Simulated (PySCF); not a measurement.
CH₂BNO₂, singlet, at a GFN2-xTB geometry; B3LYP/6-31G, TDA in PySCF.

PySCF was given this input:
```python
from pyscf import gto, scf, dft, tdscf

mol = gto.M(
    atom='''
B    -1.227394   -0.395221   -0.345038
H    -1.749308   -1.311825    0.161225
N     0.084117    0.000582    0.046767
C     1.109510   -0.025830    0.646083
O     2.138043    0.036334    1.169897
O    -1.879289    0.266802   -1.288910
H    -1.429626    1.013751   -1.687783
''',
    basis='6-31g',
    charge=0,
    spin=0,
    verbose=4,
)

mf = dft.RKS(mol)
mf.xc = 'b3lyp'
mf.kernel()
td = mf.TDA()
td.nstates = 5
td.conv_tol = 1e-3
td.kernel()
td.analyze()
```

**Question.** What does PySCF print? Leave out banner, timings and long lists.

**Answer.** 
```
PySCF version 2.14.0

[INPUT] verbose = 4
[INPUT] num. atoms = 7
[INPUT] num. electrons = 36
[INPUT] charge = 0
[INPUT] spin (= nelec alpha-beta = 2S) = 0
[INPUT] symmetry False subgroup None
[INPUT] Mole.unit = angstrom
[INPUT] Symbol           X                Y                Z      unit          X                Y                Z       unit  Magmom
[...]
nuclear repulsion = 137.978110673409
number of shells = 29
number of NR pGTOs = 118
number of NR cGTOs = 49
basis = 6-31g
ecp = {}

******** <class 'pyscf.dft.rks.RKS'> ********
method = RKS
initial guess = minao
damping factor = 0
level_shift factor = 0
DIIS = <class 'pyscf.scf.diis.CDIIS'>
diis_start_cycle = 1
diis_space = 8
diis_damp = 0
SCF conv_tol = 1e-09
SCF conv_tol_grad = None
SCF max_cycles = 50
direct_scf = True
direct_scf_tol = 1e-13
XC library pyscf.dft.libxc version 7.1.2
    S. Lehtola, C. Steigemann, M. J. T. Oliveira, and M. A. L. Marques,  SoftwareX 7, 1–5 (2018)
XC functionals = b3lyp
    P. J. Stephens, F. J. Devlin, C. F. Chabalowski, and M. J. Frisch,  J. Phys. Chem. 98, 11623 (1994)
radial grids:
    Treutler-Ahlrichs [JCP 102, 346 (1995); DOI:10.1063/1.469408] (M4) radial grids

becke partition: Becke, JCP 88, 2547 (1988); DOI:10.1063/1.454033
pruning grids: <function nwchem_prune>
grids dens level: 3
symmetrized grids: False
atomic radii adjust function: <function treutler_atomic_radii_adjust>
small_rho_cutoff = 0
Set gradient conv threshold to 3.16228e-05
Initial guess from minao.
tot grids = 89848
init E= -270.252795531665
[...]
cycle= 1 E= -269.152894834269  delta_E=  1.1  |g|= 0.983  |ddm|= 3.03
[...]
cycle= 2 E= -268.538048194477  delta_E= 0.615  |g|= 2.05  |ddm|= 2.21
[...]
cycle= 3 E= -269.300111588909  delta_E= -0.762  |g|= 0.46  |ddm|= 1.66
[...]
cycle= 4 E= -269.345126882348  delta_E= -0.045  |g|= 0.0967  |ddm|= 0.412
[...]
cycle= 5 E= -269.347107052023  delta_E= -0.00198  |g|= 0.0185  |ddm|= 0.0889
[...]
cycle= 6 E= -269.347178506839  delta_E= -7.15e-05  |g|= 0.00788  |ddm|= 0.0203
[...]
cycle= 7 E= -269.347190158265  delta_E= -1.17e-05  |g|= 0.00171  |ddm|= 0.00597
[...]
cycle= 8 E= -269.347190812123  delta_E= -6.54e-07  |g|= 0.00034  |ddm|= 0.00187
[...]
cycle= 9 E= -269.347190848503  delta_E= -3.64e-08  |g|= 5.01e-05  |ddm|= 0.000436
[...]
cycle= 10 E= -269.347190849138  delta_E= -6.35e-10  |g|= 7.84e-06  |ddm|= 5.51e-05
[...]
Extra cycle  E= -269.347190849068  delta_E= 7.04e-11  |g|= 2.04e-05  |ddm|= 2.4e-05
converged SCF energy = -269.347190849068

******** <class 'pyscf.tdscf.rks.TDA'> for <class 'pyscf.dft.rks.RKS'> ********
nstates = 5 singlet
deg_eia_thresh = 1.000e-03
wfnsym = None
conv_tol = 0.001
eigh lindep = 1e-12
eigh level_shift = 0
eigh max_cycle = 100

Excitation energies (eV)
[6.15373292 7.09667898 7.68886732 7.91521088 9.26620359]

** Singlet excitation energies and oscillator strengths **
Excited State   1:      6.15373 eV    201.48 nm  f=0.0031
      18 -> 19       -0.70315
Excited State   2:      7.09668 eV    174.71 nm  f=0.0616
      17 -> 19        0.56341
      18 -> 20       -0.40930
Excited State   3:      7.68887 eV    161.25 nm  f=0.0009
      17 -> 20        0.69174
      17 -> 21       -0.10943
Excited State   4:      7.91521 eV    156.64 nm  f=0.0190
      16 -> 19        0.70227
Excited State   5:      9.26620 eV    133.80 nm  f=0.5082
      16 -> 20        0.31879
      17 -> 19        0.27531
      17 -> 22       -0.16439
      18 -> 20        0.41740
      18 -> 21        0.32203

** Transition electric dipole moments (AU) **
state          X           Y           Z        Dip. S.      Osc.
  1         0.0562     -0.0872     -0.1000      0.0208      0.0031
  2        -0.5371     -0.0602     -0.2493      0.3542      0.0616
  3        -0.0270      0.0419      0.0481      0.0048      0.0009
  4        -0.1221      0.1895      0.2172      0.0980      0.0190
  5        -1.1865      0.2428     -0.8786      2.2386      0.5082

** Transition velocity dipole moments (imaginary part, AU) **
state          X           Y           Z        Dip. S.      Osc.
  1         0.0101     -0.0157     -0.0180      0.0007      0.0020
  2        -0.0402     -0.0063     -0.0171      0.0019      0.0050
  3         0.0017     -0.0027     -0.0031      0.0000      0.0000
  4        -0.0362      0.0562      0.0644      0.0086      0.0198
  5        -0.1595      0.0602     -0.1422      0.0493      0.0965

** Transition magnetic dipole moments (imaginary part, AU) **
state          X           Y           Z
  1        -0.4693      0.0716     -0.3262
  2        -0.0374      0.0581      0.0666
  3         0.1033      0.0632      0.0030
  4         0.1453     -0.7023      0.6942
  5        -0.2077      0.3224      0.3696
```
